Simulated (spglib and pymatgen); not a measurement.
## Pr6Fe13Sn structure problem

Space group I4/mcm (No. 140); a = 8.076 Å, b = 8.076 Å, c = 23.742 Å, α = 90.00°, β = 90.00°, γ = 90.00°

```
atom  site  symmetry       x       y       z
----  ----  --------  ------  ------  ------
Pr      8f       4..  0.0000  0.0000  0.1044
Pr     16l       ..m  0.3365  0.1635  0.1850
Fe      4d      m.mm  0.0000  0.5000  0.0000
Fe     16k       m..  0.0667  0.2102  0.0000
Fe     16l       ..m  0.3214  0.1786  0.0578
Fe     16l       ..m  0.1126  0.3874  0.0923
Sn      4a       422  0.0000  0.0000  0.2500
```

Primitive lattice vectors (Å):
```
 -4.0378    4.0378   11.8712
  4.0378   -4.0378   11.8712
  4.0378    4.0378  -11.8712
```

Task: Compute the reciprocal basis b1, b2, b3 (a_i·b_j = 2π δ_ij).

Result: rows in 1/Å:
```
0.0000  0.7780  0.2646
0.7780  0.0000  0.2646
0.7780  0.7780  0.0000
```

Zone volume 0.3204 Å⁻³.

Task: How many irreducible k-points remain of a Γ-centred 4×4×4 mesh, with time reversal?

Result: 13 of 64.

Task: Give a standard band path and its points in this reciprocal basis.

Result: This is not unique; one that fits is the path of Hinuma et al. (seekpath, lattice type tI2): Γ–X, X–P, P–N, N–Γ, Γ–M, M–S, S_0–Γ, X–R, G–M.

| point | k1 | k2 | k3 |
|---|---|---|---|
| Γ | 0.0000 | 0.0000 | 0.0000 |
| X | 0.0000 | 0.0000 | 0.5000 |
| P | 0.2500 | 0.2500 | 0.2500 |
| N | 0.0000 | 0.5000 | 0.0000 |
| M | 0.5000 | 0.5000 | -0.5000 |
| S | 0.2789 | 0.7211 | -0.2789 |
| S_0 | -0.2789 | 0.2789 | 0.2789 |
| R | -0.0578 | 0.0578 | 0.5000 |
| G | 0.5000 | 0.5000 | -0.0578 |

The structure is the DFT-relaxed one (GGA, GGA+U or r2SCAN) of Materials Project entry mp-1197173. By spglib and pymatgen, symprec 0.01 Å.
